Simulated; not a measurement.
DFT, PBE, plane waves, the program's default PAW files, spin-polarised: NaEuS2, supercell, atoms displaced (from the phase in space group 166, mp-1007910) (Na2S4Eu2), 8 atoms, spin-polarised from a ferromagnetic start (7 μB on Eu). Basis and mesh were picked for this test and aren't claimed converged.

- cell: 13.86, 6.93, 6.93 Å; 34.6, 34.6, 34.6°
- distance to the nearest atom: 2.79 to 2.88 Å
- task: single point
- k mesh: 2×4×4
- hamiltonian.xc: pbe
- kind of files: paw
- scf.occupations.method: gaussian
- scf.occupations.width: 0.05 eV
- output.forces: true
- magnetization.spin_polarized: true
- binding of workers (--pin): off
- k-point pools (--kpoint-pools): 1
- memory maximum (--max-ram): 8GiB
- accuracy: medium (default)
- basis.precision: auto (default)
- basis.xc_grid: 2 (default)
- scf.eigensolver.kind: auto (default)
- scf.convergence.dr2_threshold: 1e-07 (default)
- scf.lower_state_search: light (default)
- k-points after symmetry (for each spin): 20
- bands at the start: 54
- electrons: 76
- plane waves at Γ: 3709
- cutoff (eV): 420
- FFT grid: 48×30×48
- symmetry operations: 1

One run each.

All on 4 threads. Base settings, kept where nothing else is said: scf.mixing.algorithm = auto (default), scf.mixing.preconditioner = auto (default), scf.algorithm = auto (default) (scf.mixing.beta, scf.mixing.ndim, scf.mixing.q_tf, scf.mixing.beta_mag not set). The settings tried:
- scf.mixing.algorithm = anderson, scf.mixing.ndim = 1
- scf.mixing.algorithm = anderson
- scf.mixing.algorithm = broyden, scf.mixing.beta = 0.3
- scf.mixing.ndim = 4
- scf.mixing.algorithm = broyden, scf.mixing.beta_mag = 0.3
- scf.mixing.algorithm = broyden, scf.mixing.beta_mag = 2
- scf.mixing.algorithm = anderson, scf.mixing.ndim = 16
- scf.mixing.algorithm = anderson, scf.mixing.ndim = 4
- scf.mixing.algorithm = msr1
- the base settings
- scf.algorithm = direct_min
- scf.mixing.preconditioner = kerker
- scf.mixing.algorithm = broyden, scf.mixing.preconditioner = kerker
- scf.mixing.preconditioner = ldos
- scf.mixing.algorithm = broyden, scf.mixing.beta = 0.7
- scf.mixing.preconditioner = local_kerker
- scf.mixing.ndim = 16
- scf.mixing.algorithm = broyden, scf.mixing.preconditioner = kerker, scf.mixing.q_tf = 0.5 1/Å
- scf.mixing.algorithm = broyden, scf.mixing.preconditioner = none
- scf.mixing.preconditioner = none
- scf.mixing.algorithm = broyden
- scf.mixing.preconditioner = kerker_dos
- scf.mixing.preconditioner = resta
- scf.mixing.algorithm = broyden, scf.mixing.preconditioner = kerker, scf.mixing.q_tf = 1.5 1/Å
- scf.mixing.algorithm = broyden, scf.mixing.beta = 0.1
- scf.mixing.algorithm = broyden, scf.mixing.beta = 1

**Question.** Name the extremes by SCF iterations (all cycles of the run, searches included): fewest, most, and any that don't converge.

**Answer.** Fewest SCF iterations (all cycles of the run, searches included), with those close behind: scf.mixing.preconditioner = ldos (18); scf.algorithm = direct_min (19). Most among those that reach the base run's result: scf.mixing.algorithm = anderson, scf.mixing.ndim = 1 (67). All converged.

```json
[
 {"setting": "scf.mixing.preconditioner = ldos", "SCF iterations (all cycles of the run, searches included)": "18", "applications of H to a band": "82903", "end": "converged"},
 {"setting": "scf.algorithm = direct_min", "SCF iterations (all cycles of the run, searches included)": "19", "applications of H to a band": "422287", "end": "converged"},
 {"setting": "scf.mixing.preconditioner = local_kerker", "SCF iterations (all cycles of the run, searches included)": "22", "applications of H to a band": "101220", "end": "converged"},
 {"setting": "scf.mixing.algorithm = broyden, scf.mixing.beta = 0.7", "SCF iterations (all cycles of the run, searches included)": "25", "applications of H to a band": "112896", "end": "converged"},
 {"setting": "scf.mixing.algorithm = broyden, scf.mixing.preconditioner = kerker, scf.mixing.q_tf = 1.5 1/Å", "SCF iterations (all cycles of the run, searches included)": "25", "applications of H to a band": "106728", "end": "converged"},
 {"setting": "scf.mixing.algorithm = broyden, scf.mixing.beta_mag = 0.3", "SCF iterations (all cycles of the run, searches included)": "25", "applications of H to a band": "102227", "end": "converged"},
 {"setting": "the base settings", "SCF iterations (all cycles of the run, searches included)": "26", "applications of H to a band": "112509", "end": "converged"},
 {"setting": "scf.mixing.algorithm = msr1", "SCF iterations (all cycles of the run, searches included)": "26", "applications of H to a band": "112509", "end": "converged"},
 {"setting": "scf.mixing.preconditioner = kerker", "SCF iterations (all cycles of the run, searches included)": "26", "applications of H to a band": "112509", "end": "converged"},
 {"setting": "scf.mixing.algorithm = broyden, scf.mixing.preconditioner = none", "SCF iterations (all cycles of the run, searches included)": "26", "applications of H to a band": "113165", "end": "converged"},
 {"setting": "scf.mixing.ndim = 4", "SCF iterations (all cycles of the run, searches included)": "26", "applications of H to a band": "115536", "end": "converged"},
 {"setting": "scf.mixing.ndim = 16", "SCF iterations (all cycles of the run, searches included)": "26", "applications of H to a band": "112411", "end": "converged"},
 {"setting": "scf.mixing.algorithm = broyden, scf.mixing.preconditioner = kerker, scf.mixing.q_tf = 0.5 1/Å", "SCF iterations (all cycles of the run, searches included)": "26", "applications of H to a band": "113451", "end": "converged"},
 {"setting": "scf.mixing.preconditioner = none", "SCF iterations (all cycles of the run, searches included)": "27", "applications of H to a band": "129094", "end": "converged"},
 {"setting": "scf.mixing.preconditioner = kerker_dos", "SCF iterations (all cycles of the run, searches included)": "27", "applications of H to a band": "112981", "end": "converged"},
 {"setting": "scf.mixing.preconditioner = resta", "SCF iterations (all cycles of the run, searches included)": "27", "applications of H to a band": "129094", "end": "converged"},
 {"setting": "scf.mixing.algorithm = broyden, scf.mixing.beta = 1", "SCF iterations (all cycles of the run, searches included)": "27", "applications of H to a band": "127116", "end": "converged"},
 {"setting": "scf.mixing.algorithm = anderson, scf.mixing.ndim = 16", "SCF iterations (all cycles of the run, searches included)": "29", "applications of H to a band": "113877", "end": "converged"},
 {"setting": "scf.mixing.algorithm = broyden", "SCF iterations (all cycles of the run, searches included)": "30", "applications of H to a band": "117810", "end": "converged"},
 {"setting": "scf.mixing.algorithm = anderson", "SCF iterations (all cycles of the run, searches included)": "30", "applications of H to a band": "119815", "end": "converged"},
 {"setting": "scf.mixing.algorithm = broyden, scf.mixing.preconditioner = kerker", "SCF iterations (all cycles of the run, searches included)": "30", "applications of H to a band": "117810", "end": "converged"},
 {"setting": "scf.mixing.algorithm = broyden, scf.mixing.beta = 0.3", "SCF iterations (all cycles of the run, searches included)": "30", "applications of H to a band": "117810", "end": "converged"},
 {"setting": "scf.mixing.algorithm = anderson, scf.mixing.ndim = 4", "SCF iterations (all cycles of the run, searches included)": "30", "applications of H to a band": "117512", "end": "converged"},
 {"setting": "scf.mixing.algorithm = broyden, scf.mixing.beta_mag = 2", "SCF iterations (all cycles of the run, searches included)": "34", "applications of H to a band": "134817", "end": "converged"},
 {"setting": "scf.mixing.algorithm = broyden, scf.mixing.beta = 0.1", "SCF iterations (all cycles of the run, searches included)": "38", "applications of H to a band": "143331", "end": "converged"},
 {"setting": "scf.mixing.algorithm = anderson, scf.mixing.ndim = 1", "SCF iterations (all cycles of the run, searches included)": "67", "applications of H to a band": "173835", "end": "converged"}
]
```

An iteration's cost differs between solvers, so these counts don't give the time.

Keys are those of the program.
